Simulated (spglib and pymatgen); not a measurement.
This cell was written in a non-standard basis with a shifted origin.

```xyz
22
Lattice="13.7670 -7.9484 5.8312 6.8835 -3.9742 -5.8312 0.0000 7.9484 11.6624" Properties=species:S:1:pos:R:3 pbc="T T T"
Br    15.6531    -2.3531    10.4395
Br    13.0541    -6.8548     1.6927
Br     7.8561     2.1485    10.4395
Br    10.4550    -2.3532     1.6927
Br    17.3385    -6.3273     4.6083
Br    13.0541    -5.7999     7.5239
Br     7.8561     1.0935     4.6083
Br     5.2569    -2.3531     1.6927
Cs    11.9169    -4.1982     4.3830
Cs     8.9931    -0.5081     7.7492
Cs     4.4384     3.8096    10.2142
Cs     8.1262    -2.6967     4.3830
Cs    18.8004    -4.4823    10.6648
Cs    11.3219    -4.5417    -0.9976
Cs     2.1096    -0.2240     1.4674
Cs    12.7838    -2.0096     7.7492
Cs     8.1262    -2.0096    -0.9976
Cs    16.4716    -8.5159     1.9180
Cs    16.4716    -4.1388     7.2986
Cs    19.6673    -6.6709     7.2986
O      3.5715     1.6210     3.1505
O     10.4550    -2.3532     6.0661
```

Find the space group, the conventional cell and the occupied Wyckoff positions.

Trigonal, point group -3m, Pearson symbol hR22; the primitive cell holds 22 atoms. Sites, in one of the equivalent choices of origin:

Space group R-3c, hexagonal axes (No. 167); a = b = 13.7670 Å, c = 17.4936 Å, α = β = 90.00°, γ = 120.00°

| atom | site | symmetry | x | y | z |
|---|---|---|---|---|---|
| Cs | 36f | 1 | 0.1836 | 0.1548 | 0.0962 |
| Br | 18e | .2 | 0.3776 | 0.3776 | 0.2500 |
| Br | 6a | 32 | 0.0000 | 0.0000 | 0.2500 |
| O | 6b | -3. | 0.0000 | 0.0000 | 0.0000 |

Coordinates from mp-1178399 of the Materials Project (computed, not measured). By spglib and pymatgen, symprec 0.01 Å.
